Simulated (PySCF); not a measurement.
Gas-phase reaction: Ge₂H₆ + 2 C₄H₆ (butadiene) + 6 H ⇌ 2 Ge(CH₃)₄

Method: PySCF energies plus ideal-gas RRHO corrections (1 bar). † marks an energy on the PBE0/def2-TZVP geometry and frequencies; other levels use their own. CCSD(T) freezes the core. 6-31G* has spherical d functions here. Open shells (unrestricted): H (multiplicity 2); the rest are closed-shell singlets. Ge: all electrons, no relativistic terms. CCSD(T) isn't extrapolated to the basis-set limit.

PBE/def2-TZVP† gives ΔH°(298 K) = -1808 kJ.

What do HF/6-31G*, CCSD(T)/def2-SVP†, PBE/def2-SVP give?

HF/6-31G*: -1503 kJ; CCSD(T)/def2-SVP†: -1779 kJ; PBE/def2-SVP: -1786 kJ. For scale, ΔH°(298 K) is -1808 kJ at this level, -1908 kJ at ωB97M-V/def2-TZVP†, and runs from -2023 to -1503 kJ over the 17 levels computed.
